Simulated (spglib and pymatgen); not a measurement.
# Sr$_{2}$LiMgSi$_{3}$ in Cmc2₁

Space group Cmc2₁ (No. 36); a = 4.6057 Å, b = 19.5406 Å, c = 7.1584 Å, α = 90.00°, β = 90.00°, γ = 90.00°

```csv
atom,site,symmetry,x,y,z
Li,4a,m..,0.0000,0.1935,0.9513
Sr,4a,m..,0.0000,0.4436,0.2517
Sr,4a,m..,0.0000,0.6539,0.2348
Mg,4a,m..,0.0000,0.1907,0.5567
Si,4a,m..,0.0000,0.2789,0.2536
Si,4a,m..,0.0000,0.0533,0.4171
Si,4a,m..,0.0000,0.0513,0.0848
```

All Si atoms are moved by 0.15 Å along [110], the rest is kept.

### Question
What space group results, and how do the sites split?

### Answer
Triclinic, point group 1 (order 1, from 4), Pearson symbol aP14. Geometry alone; nothing is said of energy. Sites in one of the equivalent settings:

Space group P1 (No. 1); a = 4.6057 Å, b = 7.1584 Å, c = 10.0380 Å, α = γ = 90.00°, β = 103.26°

| atom | site | symmetry | x | y | z |
|---|---|---|---|---|---|
| Li | 1a | 1 | 0.1935 | 0.9513 | 0.3871 |
| Li | 1a | 1 | 0.8065 | 0.4513 | 0.6129 |
| Sr | 1a | 1 | 0.5564 | 0.7517 | 0.1127 |
| Sr | 1a | 1 | 0.4436 | 0.2517 | 0.8873 |
| Sr | 1a | 1 | 0.3461 | 0.7348 | 0.6922 |
| Sr | 1a | 1 | 0.6539 | 0.2348 | 0.3078 |
| Mg | 1a | 1 | 0.8093 | 0.0567 | 0.6186 |
| Mg | 1a | 1 | 0.1907 | 0.5567 | 0.3814 |
| Si | 1a | 1 | 0.7211 | 0.7536 | 0.4571 |
| Si | 1a | 1 | 0.2789 | 0.2536 | 0.5728 |
| Si | 1a | 1 | 0.0533 | 0.4171 | 0.1216 |
| Si | 1a | 1 | 0.9467 | 0.9171 | 0.9083 |
| Si | 1a | 1 | 0.9487 | 0.5848 | 0.9123 |
| Si | 1a | 1 | 0.0513 | 0.0848 | 0.1176 |

Structure: Materials Project mp-1218749, relaxed with DFT. Worked out with spglib and pymatgen to 0.01 Å.
